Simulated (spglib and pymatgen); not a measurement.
Input:

```
CELL_PARAMETERS angstrom
      3.72789     0.00000     0.00000
      0.00000     3.72789     0.00000
      0.00000     0.00000     3.72789
ATOMIC_POSITIONS crystal
  Ho 0.00000 0.00000 0.00000
  In 0.50000 0.50000 0.50000
```

### Question
Determine the space group and list the independent atoms.

### Answer
Cubic, point group m-3m, Pearson symbol cP2, CsCl type structure; the primitive cell holds 2 atoms. Sites, in one of the equivalent choices of origin:

Space group Pm-3m (No. 221); a = b = c = 3.728 Å, α = β = γ = 90.00°

```
atom  site  symmetry       x       y       z
----  ----  --------  ------  ------  ------
Ho      1a      m-3m  0.0000  0.0000  0.0000
In      1b      m-3m  0.5000  0.5000  0.5000
```

The structure is the DFT-relaxed one (GGA, GGA+U or r2SCAN) of Materials Project entry mp-30728. Worked out with spglib and pymatgen to 0.01 Å.
